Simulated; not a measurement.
Species: C2HN2, charge 1, multiplicity 1. It need not be the lowest isomer of its formula. 
Structure (B3LYP-D3(BJ)/def2-TZVP minimum search):
SMILES: C(#[NH+])C#N
```xyz
5

N      0.0000     0.0000    -1.7202
C      0.0000     0.0000    -0.5819
C      0.0000     0.0000     0.7831
N      0.0000     0.0000     1.9386
H      0.0000     0.0000    -2.7359
```
Charge +1, spin multiplicity 1.

Parts of the frozen-core correlation energy in cc-pVTZ (hartree). Frozen orbitals: 4; correlated occupied orbitals by spin: 9 and 9; virtual: 121 and 121. Spin-orbit coupling is left out. Non-relativistic. The restricted reference is unstable.

```
term                            value
-------------------------  ----------
reference (HF)             -184.90927
MP2 opposite-spin                   …
MP2 same-spin                       …
CCSD correlation             -0.66564
(T)                                 …
T1 diagnostic                   0.016
largest doubles amplitude       0.077
```

**Question.** Complete the blanks.

**Answer.** 
- MP2 opposite-spin, value: -0.49792
- MP2 same-spin, value: -0.17142
- (T), value: -0.03833
